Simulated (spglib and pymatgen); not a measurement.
Space group Cmm2 (No. 35); a = 8.2691 Å, b = 8.3626 Å, c = 5.8695 Å, α = 90.00°, β = 90.00°, γ = 90.00°

```tsv
atom	site	symmetry	x	y	z
Ta	2a	mm2	0.0000	0.0000	0.0062
Cu	4c	..2	0.2500	0.2500	0.0104
Cu	2a	mm2	0.0000	0.0000	0.4966
Te	4d	.m.	0.2627	0.0000	0.7417
Se	4e	m..	0.0000	0.2419	0.2465
```

Task: Which lines does a powder of this crystal give with Cu Kα radiation (λ = 1.54184 Å)?

Result: Simulated powder pattern, Cu Kα, λ = 1.54184 Å (kinematic, ideal powder, no thermal factors, no anomalous dispersion; the 30 strongest lines at most, above 1 %, up to 2θ = 90°):

```csv
2θ (°),d (Å),I/Imax (%),hkl
15.07,5.880,65,(110)
15.09,5.869,35,(001)
21.25,4.181,10,(020)
21.39,4.154,14,(111)
26.17,3.406,54,(021)
26.37,3.380,51,(201)
33.94,2.641,7.0,(130)
34.11,2.629,25,(221)
34.15,2.626,22,(112)
34.25,2.618,16,(310)
37.58,2.393,4.8,(202)
43.28,2.091,26,(040)
43.58,2.077,100,(222)
43.79,2.067,24,(400)
46.24,1.963,12,(132)
46.32,1.960,5.6,(330)
51.39,1.778,16,(241)
51.57,1.772,7.8,(023)
51.69,1.768,7.9,(203)
51.73,1.767,15,(421)
63.26,1.470,16,(440)
63.39,1.467,7.9,(004)
65.77,1.420,5.4,(512)
69.64,1.350,6.2,(243)
69.92,1.345,5.9,(423)
74.07,1.280,7.9,(532)+(314)
79.60,1.204,16,(262)
79.86,1.201,8.0,(044)
80.22,1.197,7.7,(404)
80.32,1.195,15,(622)
```

Coordinates from mp-1217991 of the Materials Project (computed, not measured). Analysis: spglib and pymatgen, 0.01 Å.
